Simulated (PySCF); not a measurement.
C3H2F3, SMILES [CH]=CC(F)(F)F (connectivity only; charge and spin as stated), charge +1, multiplicity 1.

Coordinates come from a B3LYP-D3(BJ)/def2-SVP optimisation. The spin state was assumed, not searched. The isomer is the one that the SMILES or the coordinates give; other isomers of the formula were not compared.

Two levels are set side by side: PBE/def2-TZVP (PySCF) and B3LYP/def2-TZVP (PySCF). Same geometry, gas phase. Differences are taken from unrounded values.

```json
[
 {"quantity": "orbital gap (eV)", "B3LYP": "5.01"},
 {"quantity": "highest occupied level (eV)", "B3LYP": "-16.37"},
 {"quantity": "lowest empty level (eV)", "B3LYP": "-11.36"},
 {"quantity": "mean polarisability (bohr³)", "B3LYP": "34.4"}
]
```

Question: What does PBE give, and how far is it from B3LYP? (The exact figures need the calculation; the answer reports its results.)

Answer: 
```json
[
 {"quantity": "orbital gap (eV)", "PBE": "3.03", "PBE minus B3LYP": "-1.98"},
 {"quantity": "highest occupied level (eV)", "PBE": "-15.08", "PBE minus B3LYP": "1.29"},
 {"quantity": "lowest empty level (eV)", "PBE": "-12.04", "PBE minus B3LYP": "-0.69"},
 {"quantity": "mean polarisability (bohr³)", "PBE": "36.4", "PBE minus B3LYP": "1.9"}
]
```

Without exact exchange PBE keeps part of each electron's self-repulsion, which lifts occupied levels and narrows the gap. Loosely held outer electrons make PBE densities more polarisable. Differences between two approximate levels are no errors against the true value.

Rough cost on one machine, each run with all the roots and properties that it gave: B3LYP against PBE within a factor of 2.
